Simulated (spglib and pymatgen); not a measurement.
GaPt$_{3}$ structure problem

```
CELL_PARAMETERS angstrom
      5.58585     0.00000     0.00000
      0.00000     5.58585     0.00000
      0.00000     0.00000     3.93755
ATOMIC_POSITIONS crystal
  Ga 0.00000 0.50000 0.50000
  Ga 0.50000 0.00000 0.50000
  Pt 0.76255 0.26255 0.00000
  Pt 0.23745 0.73745 0.00000
  Pt 0.73745 0.76255 0.00000
  Pt 0.26255 0.23745 0.00000
  Pt 0.50000 0.50000 0.50000
  Pt 0.00000 0.00000 0.50000
```

Task: Convert this structure to an XYZ file.

Result: 
```xyz
8
Lattice="5.5858 0.0000 0.0000 0.0000 5.5858 0.0000 0.0000 0.0000 3.9375" Properties=species:S:1:pos:R:3 pbc="T T T"
Ga     0.0000     2.7929     1.9688
Ga     2.7929     0.0000     1.9688
Pt     4.2595     1.4666     0.0000
Pt     1.3264     4.1193     0.0000
Pt     4.1193     4.2595     0.0000
Pt     1.4666     1.3264     0.0000
Pt     2.7929     2.7929     1.9688
Pt     0.0000     0.0000     1.9688
```

The structure is the DFT-relaxed one (GGA, GGA+U or r2SCAN) of Materials Project entry mp-1078666. Worked out with spglib and pymatgen to 0.01 Å.
